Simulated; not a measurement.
# The perfect armchair BP nanoribbon (N = 5, F edges), part 3 of 4

Aim: is the armchair BP nanoribbon (N = 5, F edges) a metal or a semiconductor?

DFT PBE, plane waves, PAW; relaxation of a wire's period (the session's first sound run).

So far, band gap (eV): step 3 (the wire at its relaxed period, PBE) 1.08; step 4 (LDA PBE, band structure, k-mesh 1×1×11) 1.01; step 5 (PBEsol PBE, band structure, k-mesh 1×1×11) 1.05. Also conductance of the lead as this run defines it (G₀): step 3 1.8e-9.

**6. Another level of theory, level r2SCAN, cutoff 500 eV**

This step: DFT r2SCAN, plane waves, PAW; bands of a perfect wire at the PBE geometry.

The atoms stay at the PBE geometry and the functional changes. r2SCAN also reads the kinetic-energy density; it often gives larger moments and wider gaps than PBE, at a higher cost. Against the first PBE run of this kind, the cutoff is 500 eV against 420 and the mesh along the wire has 11 points against 15.

input.yaml

```yaml
crystal:
  lattice:
    - [16.284, 0.0, 0.0]
    - [0.0, 7.0, 0.0]
    - [0.0, 0.0, 5.7024524974]
  atoms:
    - { symbol: B, position: [0.302911007, 0.5, 0.001558207] }
    - { symbol: B, position: [0.5, 0.5, 0.005035158] }
    - { symbol: B, position: [0.697088993, 0.5, 0.001558207] }
    - { symbol: P, position: [0.31148005, 0.5, 0.32421195] }
    - { symbol: P, position: [0.5, 0.5, 0.332877227] }
    - { symbol: P, position: [0.68851995, 0.5, 0.32421195] }
    - { symbol: F, position: [0.223302064, 0.5, 0.444985169] }
    - { symbol: F, position: [0.776697936, 0.5, 0.444985169] }
    - { symbol: B, position: [0.402734938, 0.5, 0.507558951] }
    - { symbol: B, position: [0.597265062, 0.5, 0.507558951] }
    - { symbol: P, position: [0.402287445, 0.5, 0.836127612] }
    - { symbol: P, position: [0.597712555, 0.5, 0.836127612] }
    - { symbol: F, position: [0.228298166, 0.5, 0.903877903] }
    - { symbol: F, position: [0.771701834, 0.5, 0.903877903] }
kpoints:
  mp_grid: { grid: [1, 1, 11] }
  band_path: { path: ["Γ", Z], npoints: 50 }
scf:
  occupations: { method: fermi_dirac, width: 0.05 }
hamiltonian:
  xc: r2scan
```

Started as:

```sh
> dft run input.yaml --threads 4 --pin off --max-ram 16384MiB --backend cpu --events-out ev --progress --plain --runs-dir out
```

Numbers of over 12 decimals in the logs are rounded to 6 here.

Log:

```text
[...]
Crystal: 14 atoms, lattice volume = 650.011 Å³
Basis set: ecut = 500 eV, 16551 PW (Γ), exchange–correlation on 480×216×180 points (64 copies of the dense FFT grid, shifted against one another)
Bands: 48, of which v1, the nominal top of the filled ones, is band 34 counted from 1 (33 counted from 0)
Symmetry: 4 space group operations
[...]
k-points: 6 of 11 (time reversal used)
[...]
--- Band table (eV; the first three rows and the last of 6) ---
  k-point 0: bands = [... 30 lower, -4.8964, -3.1918, -3.1178, -2.2091, -0.9210, -0.8870, 0.1719, 0.8480, ... 10 higher]
  k-point 1: bands = [... 30 lower, -4.8679, -3.3534, -3.1229, -2.3809, -0.7396, -0.6662, 0.1173, 0.8004, ... 10 higher]
  k-point 2: bands = [... 30 lower, -4.7830, -3.7454, -3.1009, -2.7390, -0.3542, -0.1544, 0.0155, 0.6982, ... 10 higher]
  k-point 5: bands = [... 30 lower, -5.0242, -4.2350, -3.8180, -3.0152, 0.0335, 0.1853, 0.2974, 0.7811, ... 10 higher]
[key lines of the parts left out:]
SCF converged after 8 iterations
Free energy (F): -7817.770896 eV
Fermi energy:    -1.574786 eV
```

Wall time 44 s (4 threads of Arm Neoverse V2, shared host); peak memory 2.5 GiB.

The electronic bands at the labelled points (eV, zero at the Fermi level):

| point | band 31 | band 32 | band 33 | band 34 | band 35 | band 36 | band 37 | band 38 |
| --- | --- | --- | --- | --- | --- | --- | --- | --- |
| Γ | -3.32 | -1.62 | -1.54 | -0.63 | 0.65 | 0.69 | 1.75 | 2.42 |
| halfway | -3.11 | -2.51 | -1.50 | -1.46 | 1.54 | 1.55 | 1.79 | 2.29 |
| Z | -3.57 | -2.60 | -2.31 | -1.44 | 1.62 | 1.75 | 1.86 | 2.40 |

The gap is 1.29 eV, against 1.08 eV under PBE at the relaxed period.

**7. Another level of theory, level HSE06, cutoff 420 eV**

This step: DFT HSE06, plane waves, PAW; levels of a perfect wire at the PBE geometry.

The atoms stay at the PBE geometry and the functional changes. HSE06 mixes in a quarter of short-range exact exchange, which removes part of the self-interaction that closes gaps; it is dear, so the mesh is thinner and no path is run. Against the first PBE run of this kind, the mesh along the wire has 6 points against 15.

Edit input.yaml of step 6 so:

```diff
@@ -21,4 +21,3 @@
 kpoints:
-  mp_grid: { grid: [1, 1, 11] }
-  band_path: { path: ["Γ", Z], npoints: 50 }
+  mp_grid: { grid: [1, 1, 6] }
 scf:
@@ -26,2 +25,2 @@
 hamiltonian:
-  xc: r2scan
+  xc: hse06
```

Log:

```text
exact exchange: scf.exx.singularity resolves to wigner_seitz, which cuts the screened interaction at the faces of the exchange supercell's Wigner-Seitz cell, so that each pair interacts once, at the shortest of its separations (the periodic images that this leaves out come, for a point-like exchange hole, to about 0.041 eV on a filled level). The cut falls within the interaction's reach, and what an exchange supercel [...]
[...]
Crystal: 14 atoms, lattice volume = 650.011 Å³
[...]
Fermi energy:    -1.661649 eV
[...]
--- Band table (eV) ---
  k-point 0: bands = [... 30 lower, -5.4229, -3.5607, -3.4251, -2.4725, -0.8340]
  k-point 1: bands = [... 30 lower, -5.3171, -4.0200, -3.4691, -2.9631, -0.3213]
  k-point 2: bands = [... 30 lower, -5.0052, -4.9150, -3.7489, -3.4152, 0.2619]
  k-point 3: bands = [... 30 lower, -5.6298, -4.6093, -4.3221, -3.3848, 0.3309]
  guard bands above this table: 13 of the run's 48 bands. The solve was not asked for them (output.publish_guard_bands: true or output.eigenvalues: true publishes all)
[key lines of the parts left out:]
Free energy (F): -7793.192506 eV
```

Elapsed: 55 s, on 4 threads; peak memory 6.2 GiB; 3.5 min of CPU time.

The gap is 1.64 eV, against 1.08 eV under PBE at the relaxed period.

**8. The series together**

Times are for 4 threads of Arm Neoverse V2, shared host. The series side by side:

| no. | level | band gap (eV) | time | memory (GiB) |
| --- | --- | --- | --- | --- |
| 1 | LDA | 1.014 | 24 s | 1.4 |
| 2 | PBEsol | 1.051 | 24 s | 1.4 |
| 3 | r2SCAN | 1.288 | 44 s | 2.5 |
| 4 | HSE06 | 1.639 | 55 s | 6.2 |

**9. Strain along the wire, period over the relaxed period 1.06, k-mesh 1×1×10**

This step: DFT PBE, plane waves, PAW; relaxation at a fixed period.

The period is set to 1.06 times the relaxed one and the atoms relax within it: strain changes bond lengths and angles, which shifts the bands against each other. Against the first PBE run of this kind, the mesh along the wire has 10 points against 15.

The cell differs from the one that the last finished run ended in (c 5.702 → 6.045 Å).

Edit input.yaml of step 7 so:

```diff
@@ -4,3 +4,3 @@
     - [0.0, 7.0, 0.0]
-    - [0.0, 0.0, 5.7024524974]
+    - [0.0, 0.0, 6.0445996472]
   atoms:
@@ -21,3 +21,4 @@
 kpoints:
-  mp_grid: { grid: [1, 1, 6] }
+  mp_grid: { grid: [1, 1, 10] }
+  band_path: { path: ["Γ", Z], npoints: 50 }
 scf:
@@ -25,2 +26,7 @@
 hamiltonian:
-  xc: hse06
+  xc: pbe
+relax:
+  max_steps: 40
+  f_tol: 0.02
+output:
+  stress: true
```

Log:

```text
Warning: output.stress: scf.convergence.dr2_threshold = 1e-7 eV (the SCF's general default) is looser than the 1.4e-9 eV advised for a printed stress (1e-10 eV for each atom of the cell: 14). What an SCF threshold leaves in a stress goes as its square root, and in the free energy as the threshold itself, and one threshold admits the most on a small cell: [figures from the program's tests cut] Every solve of this run  [...]
[...]
Crystal: 14 atoms, lattice volume = 689.012 Å³
Basis set: ecut = 420 eV, 13497 PW (Γ), exchange–correlation on 240×96×90 points (8 copies of the dense FFT grid, shifted against one another)
Bands: 48, of which v1, the nominal top of the filled ones, is band 34 counted from 1 (33 counted from 0)
Symmetry: 4 space group operations
[...]
k-points: 6 of 10 (time reversal used)
[...]
SCF iter   1: F=—  HF=-7790.674181 eV  |F-HF|=—  |Δ(HF+E_count)|=         —  Δρ=2.70e-3  dr2=4.05e-2  ethr=1.77e-3  ⟨swp⟩=8.0  Hψ=1507  notcnv=0  defer=7
[...]
SCF iter   6: F=-7790.679214 eV  HF=-7790.679213 eV  |F-HF|=1.09e-6  |Δ(HF+E_count)|=   5.53e-6  Δρ=2.24e-5  dr2=2.79e-6  ethr=1.47e-8  ⟨swp⟩=5.0  Hψ=1005  notcnv=0
SCF 1 converged in 6 iterations: F = -7790.679214 eV  dr2 = 2.79e-6
[...]
relax step   1: F+E_penalty+E_count = -7790.67921392 eV  Δ(F+E_penalty+E_count) = +0.000e0 eV  max|allowed force component| = 6.241e-1 eV/Å  Δτ_max = 0.0000 Å  (6 SCF iters, dr2 threshold 1.00e-5 eV, accepted)
[...]
SCF iter   6: F=-7790.821236 eV  HF=-7790.821236 eV  |F-HF|=5.16e-7  |Δ(HF+E_count)|=   6.73e-6  Δρ=2.56e-5  dr2=3.88e-6  ethr=3.58e-8  ⟨swp⟩=5.0  Hψ=957  notcnv=0
SCF 2 converged in 6 iterations: F = -7790.821236 eV  dr2 = 3.88e-6
relax step   2: F+E_penalty+E_count = -7790.82123575 eV  Δ(F+E_penalty+E_count) = -1.420e-1 eV  max|allowed force component| = 2.058e-1 eV/Å  Δτ_max = 0.0891 Å  (6 SCF iters, dr2 threshold 2.43e-5 eV, accepted)
SCF iter   1: F=—  HF=-7790.847987 eV  |F-HF|=—  |Δ(HF+E_count)|=         —  Δρ=4.17e-3  dr2=3.23e-2  ethr=4.92e-4  ⟨swp⟩=4.0  Hψ=698  notcnv=0  defer=42
[...]
SCF iter   6: F=-7790.843728 eV  HF=-7790.843728 eV  |F-HF|=2.81e-7  |Δ(HF+E_count)|=   1.40e-6  Δρ=1.14e-5  dr2=8.22e-7  ethr=3.89e-9  ⟨swp⟩=5.5  Hψ=1032  notcnv=0
SCF 3 converged in 6 iterations: F = -7790.843728 eV  dr2 = 8.22e-7
relax step   3: F+E_penalty+E_count = -7790.84372798 eV  Δ(F+E_penalty+E_count) = -2.249e-2 eV  max|allowed force component| = 9.910e-2 eV/Å  Δτ_max = 0.0454 Å  (6 SCF iters, dr2 threshold 2.65e-6 eV, accepted)
[...]
relax step   4: F+E_penalty+E_count = -7790.84442500 eV  Δ(F+E_penalty+E_count) = -6.970e-4 eV  max|allowed force component| = 3.516e-2 eV/Å  Δτ_max = 0.0056 Å  (4 SCF iters, dr2 threshold 1.07e-6 eV, accepted)
SCF iter   1: F=—  HF=-7790.844424 eV  |F-HF|=—  |Δ(HF+E_count)|=         —  Δρ=1.43e-4  dr2=5.47e-5  ethr=9.13e-7  ⟨swp⟩=2.0  Hψ=605  notcnv=0  defer=45
[...]
SCF iter   4: F=-7790.844507 eV  HF=-7790.844507 eV  |F-HF|=2.55e-9  |Δ(HF+E_count)|=   9.48e-7  Δρ=4.03e-6  dr2=7.21e-8  ethr=1.47e-10  ⟨swp⟩=5.0  Hψ=1309  notcnv=0
SCF 5 converged in 4 iterations: F = -7790.844507 eV  dr2 = 7.21e-8
[...]
relax step   5: F+E_penalty+E_count = -7790.84450691 eV  Δ(F+E_penalty+E_count) = -8.191e-5 eV  max|allowed force component| = 5.012e-3 eV/Å  Δτ_max = 0.0025 Å  (4 SCF iters, accepted)
[...]
the band table was solved once a step of the walk had ended and its energy, with any forces and stress, was formed, with the checks that follow a solve (1852 applications of the Hamiltonian). They found nothing against the state; the energy, forces and stress were not computed again (output.eigenvalues in the input reference)
[...]
SCF converged after 4 iterations
Free energy (F): -7790.844507 eV
[...]
Internal energy: -7790.844504 eV  (E = F + TS)
E sigma→0 (E₀):  -7790.844506 eV
Entropy (-TS):   -0.000003 eV (-0.000 meV/atom)
Fermi energy:    -1.776552 eV
[...]
--- Forces (eV/Å), atoms counted from 1 ---
  atom   1  B     -0.00501234     0.00000000     0.00089498
  atom   2  B      0.00000000    -0.00000000     0.00200261
  atom   3  B      0.00501234    -0.00000000     0.00089498
  atom   4  P      0.00263184    -0.00000000     0.00152388
  atom   5  P      0.00000000    -0.00000000    -0.00174734
  atom   6  P     -0.00263184     0.00000000     0.00152388
  atom   7  F      0.00320739    -0.00000000    -0.00017258
  atom   8  F     -0.00320739     0.00000000    -0.00017258
  atom   9  B     -0.00480670     0.00000000    -0.00171062
  atom  10  B      0.00480670    -0.00000000    -0.00171062
  atom  11  P      0.00305439    -0.00000000    -0.00018575
  atom  12  P     -0.00305439     0.00000000    -0.00018575
  atom  13  F      0.00429031    -0.00000000    -0.00056050
  atom  14  F     -0.00429031     0.00000000    -0.00056050
  max |Σ_I F_I| component: 1.66e-4 eV/Å
--- Stress (GPa, compression-positive) ---
       -0.010715      -0.000000       0.000000
       -0.000000       0.241174      -0.000000
        0.000000      -0.000000      -4.163248
  P = ⅓ Tr σ = -1.3109 GPa (-13.109 kbar)
--- Band table (eV; the first three rows and the last of 6) ---
  k-point 0: bands = [... 30 lower, -4.6011, -3.4041, -2.9391, -2.3537, -1.1775, -1.1517, -0.1375, 0.3775, ... 10 higher]
  k-point 1: bands = [... 30 lower, -4.5728, -3.5584, -2.9313, -2.5215, -0.9734, -0.9638, -0.2602, 0.3422, ... 10 higher]
  k-point 2: bands = [... 30 lower, -4.4885, -3.9065, -2.9116, -2.8610, -0.5670, -0.4898, -0.4075, 0.2337, ... 10 higher]
  k-point 5: bands = [... 30 lower, -4.9450, -4.0188, -3.7457, -2.8583, -0.3592, -0.3155, -0.0767, 0.0701, ... 10 higher]
--- Relaxed structure (5 steps of the walk, 5 accepted, 0 SCFs on fresh bases) ---
  F+E_penalty+E_count = -7790.84450691 eV   max|allowed force component| = 5.012e-3 eV/Å
  atoms:
    - { symbol: B, position: [0.307631, 0.500000, 0.0071213] }
    - { symbol: B, position: [0.5, 0.500000, 0.00530057] }
    - { symbol: B, position: [0.692369, 0.500000, 0.0071213] }
    - { symbol: P, position: [0.316153, 0.500000, 0.320427] }
    - { symbol: P, position: [0.5, 0.500000, 0.328868] }
    - { symbol: P, position: [0.683847, 0.500000, 0.320427] }
    - { symbol: F, position: [0.226205, 0.500000, 0.426325] }
    - { symbol: F, position: [0.773795, 0.500000, 0.426325] }
    - { symbol: B, position: [0.404116, 0.500000, 0.509084] }
    - { symbol: B, position: [0.595884, 0.500000, 0.509084] }
    - { symbol: P, position: [0.403550, 0.500000, 0.832682] }
    - { symbol: P, position: [0.596450, 0.500000, 0.832682] }
    - { symbol: F, position: [0.231436, 0.500000, 0.924553] }
    - { symbol: F, position: [0.768564, 0.500000, 0.924553] }
```

Elapsed: 36 s, on 4 threads; peak memory 1.6 GiB.

Step by step:

| step | energy less that of the first step (eV) | largest force component (eV/Å) |
| --- | --- | --- |
| 1 | 0.0000 | 0.6241 |
| 2 | -0.1420 | 0.2058 |
| 3 | -0.1645 | 0.0991 |
| 4 | -0.1652 | 0.0352 |
| 5 | -0.1653 | 0.0050 |

Forces are held to the 4 operations that the run works with; a distortion that breaks them can't arise in this run.

The atoms that moved most (Å):

| atom | dx | dy | dz | length |
| --- | --- | --- | --- | --- |
| F13 | 0.051 | 0.000 | 0.125 | 0.135 |
| F14 | -0.051 | 0.000 | 0.125 | 0.135 |
| F8 | -0.047 | 0.000 | -0.113 | 0.122 |
| F7 | 0.047 | 0.000 | -0.113 | 0.122 |
| B1 | 0.077 | 0.000 | 0.034 | 0.084 |
| B3 | -0.077 | 0.000 | 0.034 | 0.084 |
| P4 | 0.076 | 0.000 | -0.023 | 0.079 |
| P6 | -0.076 | 0.000 | -0.023 | 0.079 |

The relaxed structure:

```cif
data_structure
_symmetry_space_group_name_H-M 'P 1'
_symmetry_Int_Tables_number 1
_cell_length_a 16.2840
_cell_length_b 7.0000
_cell_length_c 6.0446
_cell_angle_alpha 90.000
_cell_angle_beta 90.000
_cell_angle_gamma 90.000
_cell_volume 689.01
loop_
_atom_site_label
_atom_site_type_symbol
_atom_site_fract_x
_atom_site_fract_y
_atom_site_fract_z
_atom_site_occupancy
B1 B 0.30763 0.50000 0.00712 1
B2 B 0.50000 0.50000 0.00530 1
B3 B 0.69237 0.50000 0.00712 1
P4 P 0.31615 0.50000 0.32043 1
P5 P 0.50000 0.50000 0.32887 1
P6 P 0.68385 0.50000 0.32043 1
F7 F 0.22620 0.50000 0.42632 1
F8 F 0.77380 0.50000 0.42632 1
B9 B 0.40412 0.50000 0.50908 1
B10 B 0.59588 0.50000 0.50908 1
P11 P 0.40355 0.50000 0.83268 1
P12 P 0.59645 0.50000 0.83268 1
F13 F 0.23144 0.50000 0.92455 1
F14 F 0.76856 0.50000 0.92455 1
```

Numbers from this step:

| Quantity | Value |
| --- | --- |
| band gap | 1.176 eV |

The electronic bands at the labelled points (eV, zero at the Fermi level):

| point | band 31 | band 32 | band 33 | band 34 | band 35 | band 36 | band 37 | band 38 |
| --- | --- | --- | --- | --- | --- | --- | --- | --- |
| Γ | -2.82 | -1.63 | -1.16 | -0.58 | 0.60 | 0.62 | 1.64 | 2.15 |
| halfway | -2.65 | -2.33 | -1.27 | -1.12 | 1.34 | 1.43 | 1.55 | 1.81 |
| Z | -3.17 | -2.24 | -1.97 | -1.08 | 1.42 | 1.46 | 1.70 | 1.85 |

The gap is 1.18 eV, against 1.08 eV under PBE at the relaxed period.

**10. Strain along the wire, period over the relaxed period 0.97, k-mesh 1×1×11**

The period is set to 0.97 times the relaxed one and the atoms relax within it: strain changes bond lengths and angles, which shifts the bands against each other. Against the first PBE run of this kind, the mesh along the wire has 11 points against 15.

The cell differs from the one that the last finished run ended in (c 6.045 → 5.531 Å).

Edit input.yaml of step 9 so:

```diff
@@ -4,3 +4,3 @@
     - [0.0, 7.0, 0.0]
-    - [0.0, 0.0, 6.0445996472]
+    - [0.0, 0.0, 5.5313789224]
   atoms:
@@ -21,3 +21,3 @@
 kpoints:
-  mp_grid: { grid: [1, 1, 10] }
+  mp_grid: { grid: [1, 1, 11] }
   band_path: { path: ["Γ", Z], npoints: 50 }
```

Log:

```text
[...]
Crystal: 14 atoms, lattice volume = 630.511 Å³
Basis set: ecut = 420 eV, 12291 PW (Γ), exchange–correlation on 240×96×80 points (8 copies of the dense FFT grid, shifted against one another)
Bands: 48, of which v1, the nominal top of the filled ones, is band 34 counted from 1 (33 counted from 0)
Symmetry: 4 space group operations
[...]
- { symbol: P, position: [0.691002, 0.5, 0.326362] }
    - { symbol: F, position: [0.220949, 0.5, 0.450016] }
    - { symbol: F, position: [0.779051, 0.5, 0.450016] }
    - { symbol: B, position: [0.401776, 0.5, 0.506385] }
    - { symbol: B, position: [0.598224, 0.5, 0.506385] }
    - { symbol: P, position: [0.401404, 0.5, 0.838923] }
    - { symbol: P, position: [0.598596, 0.5, 0.838923] }
    - { symbol: F, position: [0.226165, 0.5, 0.896621] }
    - { symbol: F, position: [0.773835, 0.5, 0.896621] }
[key lines of the parts left out:]
SCF converged after 5 iterations
Free energy (F): -7791.221440 eV
Fermi energy:    -1.368740 eV
P = ⅓ Tr σ = 0.9884 GPa (9.884 kbar)
```

The job ended after 34 s (4 threads; peak memory 1.5 GiB; 2.2 min of CPU time).

Relaxation path:

| step | energy less that of the first step (eV) | largest force component (eV/Å) |
| --- | --- | --- |
| 1 | 0.0000 | 0.5073 |
| 2 | -0.0470 | 0.2713 |
| 3 | -0.0569 | 0.0430 |
| 4 | -0.0569 | 0.0328 |
| 5 | -0.0571 | 0.0037 |

Forces are held to the 4 operations that the run works with; a distortion that breaks them can't arise in this run.

The atoms that moved most (Å):

| atom | dx | dy | dz | length |
| --- | --- | --- | --- | --- |
| F13 | -0.035 | 0.000 | -0.040 | 0.053 |
| F14 | 0.035 | 0.000 | -0.040 | 0.053 |
| F7 | -0.038 | 0.000 | 0.028 | 0.047 |
| F8 | 0.038 | 0.000 | 0.028 | 0.047 |
| B3 | 0.040 | 0.000 | -0.014 | 0.043 |
| B1 | -0.040 | 0.000 | -0.014 | 0.043 |
| P4 | -0.040 | 0.000 | 0.012 | 0.042 |
| P6 | 0.040 | 0.000 | 0.012 | 0.042 |

The relaxed structure:

```xyz
14
Lattice="16.2840 0.0000 0.0000 0.0000 7.0000 0.0000 0.0000 0.0000 5.5314" Properties=species:S:1:pos:R:3
B     4.8921    3.5000   -0.0058
B     8.1420    3.5000    0.0230
B    11.3919    3.5000   -0.0058
P     5.0317    3.5000    1.8052
P     8.1420    3.5000    1.8578
P    11.2523    3.5000    1.8052
F     3.5979    3.5000    2.4892
F    12.6861    3.5000    2.4892
B     6.5425    3.5000    2.8010
B     9.7415    3.5000    2.8010
P     6.5365    3.5000    4.6404
P     9.7475    3.5000    4.6404
F     3.6829    3.5000    4.9596
F    12.6011    3.5000    4.9596
```

This step gave:

```yaml
band_gap: 1.039 eV
```

The electronic bands at the labelled points (eV, zero at the Fermi level):

| point | band 31 | band 32 | band 33 | band 34 | band 35 | band 36 | band 37 | band 38 |
| --- | --- | --- | --- | --- | --- | --- | --- | --- |
| Γ | -3.04 | -1.58 | -1.36 | -0.52 | 0.52 | 0.64 | 1.36 | 2.20 |
| halfway | -3.02 | -2.33 | -1.49 | -1.37 | 1.23 | 1.39 | 1.67 | 2.12 |
| Z | -3.38 | -2.52 | -2.21 | -1.42 | 1.31 | 1.52 | 1.72 | 2.18 |

The gap is 1.04 eV, against 1.08 eV under PBE at the relaxed period.

[end of part 3 of 4]

[Logs are printed without paths, hosts, clocks, repeated set-up lines and the standing remarks that a program may print on its own settings, such as how far it seeks lower states.]

[Hosts, paths, dates, database ids (printed as entryN), source tags and the programs' standing remarks are cut or masked in the printed files.]
